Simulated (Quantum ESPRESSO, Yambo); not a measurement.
# KTlO2: DFT and GW levels

```
KTlO2
1.0
    1.72438     0.99557     6.05441
   -1.72438     0.99557     6.05441
    0.00000    -1.99114     6.05441
O K Tl
2 1 1
Direct
  0.73267   0.73267   0.73267
  0.26733   0.26733   0.26733
  0.50000   0.50000   0.50000
  0.00000   0.00000   0.00000
```

Cell and atoms were relaxed with PBEsol from Materials Project entry mp-8175, within its symmetry.

Starting point: PBE (stringent potentials; Quantum ESPRESSO, PseudoDojo norm-conserving, 92 Ry, without SOC). G0W0 in Yambo: 4×4×4 Γ-centred k mesh, bands 5 to 281 and a 15 Ry block in the screening, 281 bands in G with the Bruneval-Gonze terminator, plasmon pole fitted at 27.2 eV.

```
Item                                             Result
----------------------------------------------  -------
PBE gap along the band path                     1.03 eV
PBE gap between the mesh's edge points (Z → Γ)  1.03 eV
G0W0 gap between the same points                1.88 eV
PBE smallest direct gap on the mesh (at Γ)      1.15 eV
G0W0 direct gap at that point                   2.02 eV
```

```
k point  band  E PBE (eV)  E QP (eV)  shift (eV)     Z
-------  ----  ----------  ---------  ----------  ----
Γ          VB       -0.12      -0.58       -0.46  0.77
Γ          CB        1.03       1.44        0.41  0.81
L          VB       -0.02      -0.48       -0.46  0.77
L          CB        3.80       4.77        0.97  0.79
F          VB       -0.18      -0.65       -0.47  0.77
F          CB        3.58       4.50        0.92  0.80
Z          VB        0.00      -0.45       -0.45  0.77
Z          CB        2.03       2.68        0.64  0.79
```

Energies count from the PBE valence-band maximum.

Nearest settings tried, and what they do to the gap: 150 bands in G: +11 meV; 150 bands in W, 150 bands in G: -3 meV; 9 Ry block (197 vectors against 417): -83 meV. Not varied: mesh. So the settings aren't converged at that level.

Spin-orbit coupling is left out; with 6p states at a band edge it can lower the gap by many tenths of an eV, most of a small gap.

The structure is a Materials Project entry; no match was found in the copy of COD used, and its stability was not checked.
